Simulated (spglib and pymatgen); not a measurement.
NaTiO₂: one structure

A powder of NaTiO₂ is trigonal.

Simulated powder pattern, Fe Kα, λ = 1.93735 Å (kinematic, ideal powder, no thermal factors, no anomalous dispersion; the 18 strongest lines at most, above 1 %, up to 2θ = 90°):

```csv
2θ (°),I/Imax (%)
20.67,43
42.06,11
44.17,6.3
45.91,22
52.41,100
68.04,6.6
74.54,28
80.03,26
83.75,4.2
89.48,5.9
```

Question: Index the lines and give the lattice centring and cell parameters.

Answer: Centring R, a = b = 3.0132 Å, c = 16.1971 Å, α = β = 90.00°, γ = 120.00°. Lines: 20.67° (0003), 42.06° (0006), 44.17° (1 0 -1 1), 45.91° (0 1 -1 2), 52.41° (1 0 -1 4), 68.04° (1 0 -1 7), 74.54° (0 1 -1 8), 80.03° (1 1 -2 0), 83.75° (1 1 -2 3), 89.48° (1 0 -1 10). The structure behind the pattern has space group R-3m, hexagonal axes (No. 166); the lines alone need not fix it.

Coordinates from mp-7002 of the Materials Project (computed, not measured). By spglib and pymatgen, symprec 0.01 Å.
